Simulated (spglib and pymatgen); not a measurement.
```yaml
crystal:
  lattice:
    - [7.14318, -2.30110, 0.00000]
    - [7.14318, 2.30110, 0.00000]
    - [-6.90902, 0.00000, 8.64234]
  atoms:
    - { symbol: Ce, position: [0.93338, 0.93338, 0.77515] }
    - { symbol: Ce, position: [0.06662, 0.06662, 0.22485] }
    - { symbol: Ce, position: [0.66731, 0.66731, 0.78150] }
    - { symbol: Ce, position: [0.33269, 0.33269, 0.21850] }
    - { symbol: Co, position: [0.23122, 0.23122, 0.64942] }
    - { symbol: Co, position: [0.76878, 0.76878, 0.35058] }
    - { symbol: Sn, position: [0.62382, 0.62382, 0.04926] }
    - { symbol: Sn, position: [0.37618, 0.37618, 0.95074] }
    - { symbol: Sn, position: [0.00000, 0.00000, 0.50000] }
    - { symbol: Sn, position: [0.65098, 0.65098, 0.47608] }
    - { symbol: Sn, position: [0.34902, 0.34902, 0.52392] }
```

Q: Write the same structure as an XYZ file.

A: 
```xyz
11
Lattice="7.1432 -2.3011 0.0000 7.1432 2.3011 0.0000 -6.9090 0.0000 8.6423" Properties=species:S:1:pos:R:3 pbc="T T T"
Ce     7.9791     0.0000     6.6991
Ce    -0.6017     0.0000     1.9432
Ce     4.1340     0.0000     6.7540
Ce     3.2433     0.0000     1.8884
Co    -1.1836     0.0000     5.6125
Co     8.5609     0.0000     3.0298
Sn     8.5718     0.0000     0.4257
Sn    -1.1944     0.0000     8.2166
Sn    -3.4545     0.0000     4.3212
Sn     6.0109     0.0000     4.1144
Sn     1.3665     0.0000     4.5279
```

Structure: Materials Project mp-542752, relaxed with DFT. By spglib and pymatgen, symprec 0.01 Å.
